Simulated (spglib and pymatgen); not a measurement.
Space group R-3m, hexagonal axes (No. 166); a = b = 4.553 Å, c = 23.891 Å, α = β = 90.00°, γ = 120.00°

```tsv
atom	site	symmetry	x	y	z
Tl	3b	-3m	0.0000	0.0000	0.5000
Bi	3a	-3m	0.0000	0.0000	0.0000
Te	6c	3m	0.0000	0.0000	0.2593
```

**Question.** Do the factor-group analysis of the Γ-point phonons.

**Answer.** Point group -3m, 4 atoms in the primitive cell, 12 modes. Γ = A1g + Eg + 3A2u + 3Eu. Acoustic: A2u + Eu. IR active: 2A2u + 2Eu. Raman active: A1g + Eg. Silent: none. (Labels as in phonopy's character tables, standard setting.)

The structure is the DFT-relaxed one (GGA, GGA+U or r2SCAN) of Materials Project entry mp-27438. By spglib and pymatgen, symprec 0.01 Å.
